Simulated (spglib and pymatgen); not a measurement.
```
In2Ag
1.0
   -3.47150     3.47150     2.78740
    3.47150    -3.47150     2.78740
    3.47150     3.47150    -2.78740
In Ag
4 2
Direct
  0.84544   0.65456   0.50000
  0.15456   0.34544   0.50000
  0.65456   0.15456   0.80912
  0.34544   0.84544   0.19088
  0.25000   0.25000   0.00000
  0.75000   0.75000   0.00000
```

Q: Reduce this cell to its standard setting and name the space group.

A: Tetragonal, point group 4/mmm, Pearson symbol tI12; the primitive cell holds 6 atoms. Sites, in one of the equivalent choices of origin:

Space group I4/mcm (No. 140); a = b = 6.9430 Å, c = 5.5748 Å, α = β = γ = 90.00°

```json
[
 {"atom": "In", "site": "8h", "symmetry": "m.2m", "x": "0.1546", "y": "0.3454", "z": "0.0000"},
 {"atom": "Ag", "site": "4a", "symmetry": "422", "x": "0.0000", "y": "0.0000", "z": "0.2500"}
]
```

Structure: Materials Project mp-19974, relaxed with DFT. (spglib and pymatgen; tolerance 0.01 Å.)
